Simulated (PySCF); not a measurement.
Gas-phase reaction: 2 InH2Cl + Cl2 ⇌ 2 InHCl2 + 2 H

Method: PySCF energies plus ideal-gas RRHO corrections (1 bar). † marks an energy on the PBE0/def2-TZVP geometry and frequencies; other levels use their own. MP2 freezes the core. Open shells (unrestricted): H (multiplicity 2); the rest are closed-shell singlets. In: scalar-relativistic def2 core potential, no spin-orbit coupling. InH2Cl, InHCl2: computed as isolated molecules; such fragments, hydroxides, amides, oligomers or adducts are transient or little studied in the gas. MP2 isn't extrapolated to the basis-set limit.

ωB97M-V/def2-TZVP† gives ΔH°(298 K) = 55 kJ.

Question: What do MP2/def2-TZVPP†, M06-2X/def2-TZVP†, PBE/def2-SVP give?

Answer: MP2/def2-TZVPP†: 5 kJ; M06-2X/def2-TZVP†: 26 kJ; PBE/def2-SVP: 35 kJ. For scale, ΔH°(298 K) is 55 kJ at this level, 49 kJ at ωB97X-V/def2-TZVP†, and runs from -74 to 171 kJ over the 18 levels computed.
